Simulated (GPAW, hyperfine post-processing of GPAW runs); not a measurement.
# Reading the 7Li spectrum of LiFeF4

Calculated values: DFT, revPBE+U, plane-wave PAW, GPAW setups, collinear spin, scalar-relativistic (GPAW), contact and point-dipole shifts scaled to 320 K with Θ = 0 K (a pure Curie law); spin-only moments, above the ordering temperature.

```
Fe F Li
1.0
     4.58986    0.00000    0.00000
     0.00000    5.53650    0.00000
    -0.07766    0.00000    4.94850
Fe F Li
2 8 2
Direct
  0.99963 0.82813 0.24997
  0.00037 0.17187 0.75003
  0.76976 0.10776 0.07975
  0.77010 0.89213 0.58042
  0.73746 0.61395 0.08018
  0.73728 0.38611 0.58144
  0.26272 0.61389 0.41856
  0.26254 0.38605 0.91982
  0.22990 0.10787 0.41958
  0.23024 0.89224 0.92025
  0.50019 0.35475 0.25004
  0.49981 0.64525 0.74996
```

7Li MAS at 4.7 T (77.8 MHz), 20 kHz, 320 K; contact and dipolar shift alone, no orbital or quadrupolar part; lines under 1.5 % of the strongest are left out. NMR lines, with heights relative to the strongest:

| position (ppm) | intensity |
| --- | --- |
| -350.7 | 2.3 |
| -93.6 | 12 |
| 163.6 | 38 |
| 420.7 | 86 |
| 677.9 | 100 |
| 935.0 | 100 |
| 1192.2 | 35 |
| 1449.3 | 11 |
| 1706.5 | 1.8 |

**Question.** Which lines are isotropic ones rather than spinning sidebands, and which Li atoms give them?

Sidebands are spaced by 257 ppm (the spinning rate over the resonance of 77.8 MHz). An isotropic line need not be the tallest: it is the area-weighted centre of its own family of sidebands, and the one that stays put when the rate is changed. Isotropic shifts: 678 ppm for atom 11 and the 1 atom equivalent to it (8 Fe through links of 124 to 131° (8)), reduced anisotropy -722 ppm.

Wall times in the study that this comes from, which may hold more runs than are used here (GPAW, LiFeF4, 12 atoms), all on 4 MPI ranks of Arm Neoverse V1, shared host:

| run | level | k-mesh | cutoff | runs | wall time |
| --- | --- | --- | --- | --- | --- |
| SCF | revPBE+U, spin-polarised | 4×4×4 | 500 eV | 5 | 89 s to 1.8 min each |
| relaxation | revPBE+U, spin-polarised | 4×3×4 | 500 eV | 1 | 6 min |
| SCF | LDA+U, spin-polarised | 4×4×4 | 500 eV | 1 | 92 s |
| SCF | revPBE+U, spin-polarised | 4×4×4 | 650 eV | 1 | 2.4 min |

[Logs are printed without paths, hosts, clocks, repeated set-up lines and the standing remarks that a program may print on its own settings, such as how far it seeks lower states.]

[Hosts, paths, dates, database ids (printed as entryN), source tags and the programs' standing remarks are cut or masked in the printed files.]
